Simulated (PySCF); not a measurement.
Gas-phase reaction: TeF4 + H2 ⇌ H2Te + 2 F2

Method: PySCF energies plus ideal-gas RRHO corrections (1 bar). † marks an energy on the PBE0/def2-TZVP geometry and frequencies; other levels use their own. All species are closed-shell singlets. B3LYP is the form with VWN-RPA correlation. Te: scalar-relativistic def2 core potential, no spin-orbit coupling.

```tsv
level	ΔH°(298 K), kJ
B3LYP/def2-TZVP†	?
HF/def2-TZVP†	1018
PBE0/def2-TZVP	?
LDA/def2-TZVP†	1055
ωB97M-V/def2-TZVP†	1021
```

Problem. Some entries are withheld; supply them.

Solution. 
- B3LYP/def2-TZVP†, ΔH°(298 K), kJ: 1009
- PBE0/def2-TZVP, ΔH°(298 K), kJ: 1009
